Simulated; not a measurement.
Input file for the program: R-CCSD(T)/aug-cc-pV(D+d)Z on PH3 (SMILES P). Files ending in .json are basis or fitting sets from the Basis Set Exchange.

Input for the program:
```yaml
crystal:
  periodic: [false, false, false]
  atoms:
    - {symbol: P, position_ang: [-0.24574023, -0.09857167, 0.36338378]}
    - {symbol: H, position_ang: [0.62911160, -1.20414903, 0.49038457]}
    - {symbol: H, position_ang: [-1.41156974, -0.86927398, 0.58844058]}
    - {symbol: H, position_ang: [-0.33038640, -0.20011901, -1.05035054]}
basis:
  gaussian:
    orbitals: aug-cc-pV_D+d_Z.json
magnetization: {spin_polarized: false}
correlation: {method: ccsd_t, electrons: outside_noble_gas}
scf: {lower_state_search: off}
```

The head of its log:

```
Functional definition: HF
[...]
these checks for a lower state are left out or cut short: stability, starts, cluster_reference, orbital_swaps, neighbouring_geometries, increment
integrals: 0.03 GiB planned
574 factors; integrals over basis functions are off by at most 9.6e-4 eV
mean field: 0.09 GiB planned
mean field evaluation 1: about -9318.6956 eV, gradient 9.6e0 eV
mean field evaluation 2: about -9318.6959 eV, gradient 9.6e0 eV
mean field evaluation 4: about -9319.2838 eV, gradient 9.3e-1 eV
mean field evaluation 8: about -9319.2912 eV, gradient 2.9e-4 eV
mean field -9319.29119498 eV, -342.4776345729 hartree, gradient 4.1e-7 eV, S^2 0.000000; 0 other end points of the search recorded, 0 dependent functions left out
5 core orbitals not correlated
reference -9319.29119498 eV, -342.4776345729 hartree; 4, 4 occupied and 50, 50 virtual orbitals, 574 factors
```

Q: Give the final energy of this run.

A: -342.6543 hartree (reference determinant -342.4776, T1 diagnostic 0.013).
